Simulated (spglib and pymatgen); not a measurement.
Simulated powder pattern, Co Kα, λ = 1.79026 Å (kinematic, ideal powder, no thermal factors, no anomalous dispersion; the 14 strongest lines at most, above 1 %, up to 2θ = 90°):

```csv
2θ (°),I/Imax (%)
20.66,10
26.57,26
40.02,33
40.83,100
42.04,18
50.06,40
57.56,6.6
59.44,6.9
65.93,15
67.37,18
73.50,13
75.99,21
87.67,24
88.47,8.9
```

Task: Which structure gives this pattern?
A) La(SiRu)2, I4/mmm (No. 139), a = b = 4.2316 Å, c = 9.9824 Å, α = β = γ = 90.00°
B) NdSi3Ru, I4mm (No. 107), a = b = 4.2170 Å, c = 9.9232 Å, α = β = γ = 90.00°
C) Ce(SiRu)2, I4/mmm (No. 139), a = b = 4.1971 Å, c = 9.7002 Å, α = β = γ = 90.00°
D) CeSi3Ru, I4mm (No. 107), a = b = 4.1976 Å, c = 9.9320 Å, α = β = γ = 90.00°

Result: A, La(SiRu)2, I4/mmm (No. 139), a = b = 4.2316 Å, c = 9.9824 Å, α = β = γ = 90.00°

Other candidates: CeSi3Ru, DFT-relaxed, Materials Project mp-13120; NdSi3Ru, DFT-relaxed, Materials Project mp-1069041; Ce(SiRu)2, DFT-relaxed, Materials Project mp-3566.

The structure is the DFT-relaxed one (GGA, GGA+U or r2SCAN) of Materials Project entry mp-5105. Analysis: spglib and pymatgen, 0.01 Å.
